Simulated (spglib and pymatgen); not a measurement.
Film: KPdF3, Pm-3m (No. 221), a = b = c = 4.3093 Å, α = β = γ = 90.00°.

Substrate: InP, F-43m (No. 216), a = b = c = 5.9039 Å, α = β = γ = 90.00°; face (001).

Q: Find a small coincidence cell for low-index faces of KPdF3 on InP (001), and its misfit.

A: This is not unique; one that fits is lattice matching after Zur and McGill, cells up to 250 Å², about 3 % in length and 1 % in angle, strain as put on the film; geometry alone, chemistry at the interface ignored.

```tsv
film face	film meshes	substrate meshes	area (Å²)	side 1 (Å)	side 2 (Å)	angle (°)	strain 1 (%)	strain 2 (%)
(001)	8	9	156.9	12.52	12.52	90.0	+2.8	+2.8
(110)	none	–	–	–	–	–	–	–
(111)	none	–	–	–	–	–	–	–
(211)	none	–	–	–	–	–	–	–
```

InP: Coordinates from mp-20351 of the Materials Project (computed, not measured).

Coordinates from mp-9061 of the Materials Project (computed, not measured). Analysis: spglib and pymatgen, 0.01 Å.
